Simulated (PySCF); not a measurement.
Gas-phase reaction: Se(CH3)2 + 2 CO + 2 C2H4O (ethylene oxide) → H2Se + 4 CH3CO (acetyl)

Energies from PySCF, thermal terms from the rigid-rotor harmonic-oscillator model, ideal gas at 1 bar. † marks an energy on the PBE0/def2-TZVP geometry and frequencies. Open shells (unrestricted): CH3CO (acetyl) (multiplicity 2); the rest are closed-shell singlets. B3LYP is the form with VWN-RPA correlation. Se: all electrons, no relativistic terms.

ωB97M-V/def2-TZVP† gives ΔH°(298 K) = 309 kJ.

Problem. What do LDA/def2-TZVP†, ωB97X-V/def2-TZVP†, B3LYP/def2-TZVP† give?

Solution. LDA/def2-TZVP†: 250 kJ; ωB97X-V/def2-TZVP†: 291 kJ; B3LYP/def2-TZVP†: 222 kJ. For scale, ΔH°(298 K) is 309 kJ at this level, 291 kJ at ωB97X-V/def2-TZVP†, and runs from 183 to 356 kJ over the 20 levels computed.
